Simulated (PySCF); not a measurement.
Br₃Si, SMILES Br[Si](Br)Br, multiplicity 2. Geometry optimised at B3LYP-D3(BJ)/def2-SVP. The isomer is the one that the SMILES or the coordinates give; other isomers of the formula were not compared.

Problem. Give the equilibrium geometry at B3LYP-D3(BJ)/def2-SVP (PySCF confirms it by a frequency run) as Cartesian coordinates in Å, and its point group. (The exact figures need the calculation; the answer reports its results.)

Solution. point group C3v.
```xyz
4

Br     1.8365     1.0603    -0.0866
Si     0.0000     0.0000     0.6495
Br    -1.8365     1.0603    -0.0866
Br     0.0000    -2.1206    -0.0866
```
Charge 0, spin multiplicity 2.
